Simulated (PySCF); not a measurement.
C3H4O2. Atoms are numbered in the order given.

```xyz
9

O     -0.8888    -1.2670     0.0000
C      0.3442    -1.2368     0.0000
C      1.1070    -0.0093     0.0000
C      0.4309     1.1791     0.0000
O     -0.8766     1.2838     0.0000
H      0.9086    -2.1964     0.0000
H      2.1974    -0.0275     0.0000
H      0.9520     2.1457     0.0000
H     -1.2276     0.3459     0.0000
```

The structure is a stationary point at ωB97X-D3(BJ)/def2-SVP. One conformer was computed; it need not be the lowest.

Method: SMD-M06-2X/6-31G* (PySCF).

Solvation free energies are E(SMD) − E(gas) at the gas-phase geometry, for 1 M in both phases. In vacuum the dipole moment is 2.57 D.

Question: Estimate the solvation free energies in water, methanol, benzene. (An estimate is asked for; the answer gives what the named calculation found.)

Answer: 
```
solvent   ΔG(solv) (kcal/mol)  its non-electrostatic (CDS) part  dipole (D)
--------  -------------------  --------------------------------  ----------
water                    -3.2                               4.4        3.49
methanol                 -3.9                               3.4        3.46
benzene                  -3.6                              -1.8        2.87
```
